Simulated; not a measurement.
The program is run on a (100) slab of Pt3Ti (cut from a parent of space group no. 221; 12 atoms in the cell), and the run fails. The aim is a self-consistent single point with DFT, PBE, plane waves, PAW files.

Cell that was meant: a = 3.9200 Å, b = 3.9200 Å, c = 23.8000 Å, α = 90.00°, β = 90.00°, γ = 90.00°.

Part of the input:

Input for the program:
```yaml
# Ti3Pt10
crystal:
  lattice:
    - [3.920000, 0.000000, 0.000000]
[...]
    - { symbol: Pt, position: [0.480605, 0.504227, 0.706178] }
    - { symbol: Pt, position: [-0.012904, 0.511227, 0.625566] }
    - { symbol: Pt, position: [0.494382, 0.026686, 0.624074] }
    - { symbol: Pt, position: [0.007373, 0.477998, 0.293881] }
kpoints:
  mp_grid: { grid: [5, 5, 1] }
hamiltonian:
```

Output (repeated stretches shortened):

```
Error: atoms 4 (Pt) and 12 (Pt) coincide: fractional positions [0.007373, 0.477998, 0.293881] and [0.007373, 0.477998, 0.293881] are 0.00e0 Å apart, within the symmetry tolerance 1e-5 (fractional) on every axis — remove the duplicate or separate the sites (indices count the expanded atom list at the failing check: the typed cell's during the `space_group:` round-trip, otherwise the final one with `supercell:` and `defects:` applied)
```

Question: From the messages shown, name the fault and mend the input.

Answer: The fault is one atom entered twice; here the program stops on it instead of giving results. To fix it, remove the duplicate atom. The program stopped before any SCF iteration.

An input that runs soundly differs in these lines (not the only fix; some lines may just follow from the change or write a value another way):
```diff
-# Ti3Pt10
+# Pt3Ti
-    - { symbol: Pt, position: [0.007373, 0.477998, 0.293881] }
```

With that input, the run converged in 15 iterations: free energy E − TS (on the zero of these files) -120227.1390 eV; Fermi level (on the code's own zero) 8.30 eV; pressure averaged over the cell with its vacuum -0.14 GPa; largest force (vector length) 2.127 eV/Å (DFT, PBE, plane waves, PAW files).

On the sound input: the starting cell has typed, rounded lattice constants, without a prior relaxation at this level. The slab is cut from that crystal, and its faces are unrelaxed. Its atoms were displaced at random. Spin polarisation is off. The two faces of this cut differ, and no dipole correction was used. Forces in this geometry exceed 1 eV/Å.
